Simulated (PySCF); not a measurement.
Gas-phase reaction: 2 GeHF₃ → GeH₂F₂ + GeF₂ + F₂

Energies from PySCF, thermal terms from the rigid-rotor harmonic-oscillator model, ideal gas at 1 bar. † marks an energy on the PBE0/def2-TZVP geometry and frequencies; other levels use their own. MP2 and CCSD(T) freeze the core. 6-31G* has spherical d functions here. All species are closed-shell singlets. B3LYP is the form with VWN-RPA correlation. Ge: all electrons, no relativistic terms. GeHF₃, GeH₂F₂: computed as isolated molecules; such fragments, hydroxides, amides, oligomers or adducts are transient or little studied in the gas. MP2 isn't extrapolated to the basis-set limit; its ΔH°(298 K) is 744.4 kJ in def2-SVP and 757.5 kJ in def2-TZVPP. CCSD(T) isn't extrapolated to the basis-set limit; its ΔH°(298 K) is 694.1 kJ in def2-SVP and 715.7 kJ in def2-TZVPP. The harmonic model lacks anharmonicity and excited electronic states, which grow with temperature; levels with a mode under 35 cm⁻¹ are left out.

```tsv
level	ΔE electronic, kJ	ΔH°(298 K), kJ	ΔS°(298 K), J/K	ΔG°(2500 K), kJ
B3LYP/6-31G*	646	639	161	267
B3LYP/def2-TZVP†	665	658	161	287
CCSD(T)/def2-SVP†	701	694	161	322
HF/6-31G*	741	734	163	354
HF/def2-TZVP†	773	767	161	395
MP2/def2-SVP†	751	744	161	373
PBE/def2-SVP	643	636	159	269
PBE/def2-TZVP†	644	638	161	266
PBE0/def2-TZVP	694	687	161	316
r2SCAN/def2-TZVP†	708	701	161	330
ωB97M-V/def2-TZVP†	692	685	161	313
```
ΔH° is lowest at PBE/def2-SVP and highest at HF/def2-TZVP†. No reference value is set beside these.
